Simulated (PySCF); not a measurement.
Gas-phase reaction: 4 GaNH₂ → Ga₂H₆ + 4 N + 2 GaH

Computed with PySCF and rigid-rotor harmonic-oscillator thermochemistry at 1 bar. † marks an energy on the PBE0/def2-TZVP geometry and frequencies; other levels use their own. MP2 freezes the core. 6-31G* has spherical d functions here. Open shells (unrestricted): N (multiplicity 4); the rest are closed-shell singlets. Ga: all electrons, no relativistic terms. GaNH₂, Ga₂H₆, GaH: computed as isolated molecules; such fragments, hydroxides, amides, oligomers or adducts are transient or little studied in the gas. MP2 isn't extrapolated to the basis-set limit.

```csv
level,"ΔH°(298 K), kJ"
HF/6-31G*,922
HF/def2-TZVP†,(withheld)
M06-2X/def2-TZVP†,(withheld)
MP2/def2-TZVPP†,(withheld)
PBE/def2-TZVP†,2268
r2SCAN/def2-TZVP†,2048
ωB97M-V/def2-TZVP†,2118
```

### Question
What belongs in the gaps?

### Answer

- HF/def2-TZVP†, ΔH°(298 K), kJ: 1044
- M06-2X/def2-TZVP†, ΔH°(298 K), kJ: 2128
- MP2/def2-TZVPP†, ΔH°(298 K), kJ: 2091
